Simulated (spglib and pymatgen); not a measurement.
# SnAu in P6₃/mmc

Space group P6₃/mmc (No. 194); a = b = 4.361 Å, c = 5.594 Å, α = β = 90.00°, γ = 120.00°

| atom | site | symmetry | x | y | z |
|---|---|---|---|---|---|
| Sn | 2c | -6m2 | 0.3333 | 0.6667 | 0.2500 |
| Au | 2a | -3m. | 0.0000 | 0.0000 | 0.0000 |

**Question.** List all atoms of the conventional cell.

**Answer.** 4 atoms, in fractional coordinates:

```
atom       x       y       z
----  ------  ------  ------
Sn    0.3333  0.6667  0.2500
Sn    0.6667  0.3333  0.7500
Au    0.0000  0.0000  0.0000
Au    0.0000  0.0000  0.5000
```

Structure: Materials Project mp-1775, relaxed with DFT. Worked out with spglib and pymatgen to 0.01 Å.
